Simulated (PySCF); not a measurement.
Gas-phase reaction: WOF₄ + 2 O₃ → WO₃ + 4 FO

Computed with PySCF (xtb for GFN2) and rigid-rotor harmonic-oscillator thermochemistry at 1 bar. † marks an energy on the PBE0/def2-TZVP geometry and frequencies; other levels use their own. MP2 and CCSD(T) freeze the core. Open shells (unrestricted): FO (multiplicity 2, electronic degeneracy 4); the rest are closed-shell singlets. GFN2 has no spin-polarisation term. Spin-orbit splitting is ignored; it lowers the true energy and changes the entropy of FO. W: scalar-relativistic def2 core potential, no spin-orbit coupling. MP2 isn't extrapolated to the basis-set limit; its ΔH°(298 K) is 1318.9 kJ in def2-SVP and 1359.3 kJ in def2-TZVPP. CCSD(T) isn't extrapolated to the basis-set limit; its ΔH°(298 K) is 1173.2 kJ in def2-SVP and 1201.8 kJ in def2-TZVPP. The harmonic model lacks anharmonicity and excited electronic states, which grow with temperature; levels with a mode under 35 cm⁻¹ are left out. Strong static correlation: O₃. Soft modes under 120 cm⁻¹ make the harmonic entropy rough for WOF₄. Warning, large T1 diagnostic: O₃, WO₃, WOF₄ (CCSD(T)/def2-TZVPP†).

| level | ΔE electronic, kJ | ΔH°(298 K), kJ | ΔS°(298 K), J/K | ΔG°(1000 K), kJ |
|---|---|---|---|---|
| CCSD(T)/def2-TZVPP† | 1217 | 1202 | 340 | 863 |
| GFN2-xTB | 1917 | 1902 | 340 | 1565 |
| MP2/def2-SVP† | 1334 | 1319 | 340 | 980 |
| r2SCAN/def2-TZVP† | 1223 | 1208 | 340 | 869 |
| LDA/def2-TZVP† | 1446 | 1430 | 340 | 1092 |
ΔH° is lowest at CCSD(T)/def2-TZVPP† and highest at GFN2-xTB. No reference value is set beside these.
